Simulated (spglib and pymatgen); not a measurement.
Fe11Mo6C5 in C2/m

Space group C2/m (No. 12); a = 10.9873 Å, b = 7.6542 Å, c = 6.5615 Å, α = 90.00°, β = 120.72°, γ = 90.00°

```tsv
atom	site	symmetry	x	y	z
Fe	8j	1	0.1422	0.3343	0.3734
Fe	4i	m	0.2633	0.5000	0.2050
Fe	4i	m	0.1354	0.0000	0.3366
Fe	4h	2	0.5000	0.3350	0.5000
Fe	2b	2/m	0.0000	0.5000	0.0000
Mo	8j	1	0.3844	0.3019	0.0395
Mo	4i	m	0.3802	0.0000	0.2846
C	8j	1	0.3009	0.2584	0.3067
C	2a	2/m	0.0000	0.0000	0.0000
```

Problem. List all atoms of the conventional cell.

Solution. 44 atoms, in fractional coordinates:

```
atom       x       y       z
----  ------  ------  ------
Fe    0.1422  0.3343  0.3734
Fe    0.1422  0.6657  0.3734
Fe    0.3578  0.1657  0.6266
Fe    0.3578  0.8343  0.6266
Fe    0.6422  0.1657  0.3734
Fe    0.6422  0.8343  0.3734
Fe    0.8578  0.3343  0.6266
Fe    0.8578  0.6657  0.6266
Fe    0.2367  0.0000  0.7950
Fe    0.2633  0.5000  0.2050
Fe    0.7367  0.5000  0.7950
Fe    0.7633  0.0000  0.2050
Fe    0.1354  0.0000  0.3366
Fe    0.3646  0.5000  0.6634
Fe    0.6354  0.5000  0.3366
Fe    0.8646  0.0000  0.6634
Fe    0.0000  0.1650  0.5000
Fe    0.0000  0.8350  0.5000
Fe    0.5000  0.3350  0.5000
Fe    0.5000  0.6650  0.5000
Fe    0.0000  0.5000  0.0000
Fe    0.5000  0.0000  0.0000
Mo    0.1156  0.1981  0.9605
Mo    0.1156  0.8019  0.9605
Mo    0.3844  0.3019  0.0395
Mo    0.3844  0.6981  0.0395
Mo    0.6156  0.3019  0.9605
Mo    0.6156  0.6981  0.9605
Mo    0.8844  0.1981  0.0395
Mo    0.8844  0.8019  0.0395
Mo    0.1198  0.5000  0.7154
Mo    0.3802  0.0000  0.2846
Mo    0.6198  0.0000  0.7154
Mo    0.8802  0.5000  0.2846
C     0.1991  0.2416  0.6933
C     0.1991  0.7584  0.6933
C     0.3009  0.2584  0.3067
C     0.3009  0.7416  0.3067
C     0.6991  0.2584  0.6933
C     0.6991  0.7416  0.6933
C     0.8009  0.2416  0.3067
C     0.8009  0.7584  0.3067
C     0.0000  0.0000  0.0000
C     0.5000  0.5000  0.0000
```

Coordinates from mp-571055 of the Materials Project (computed, not measured). Analysis: spglib and pymatgen, 0.01 Å.
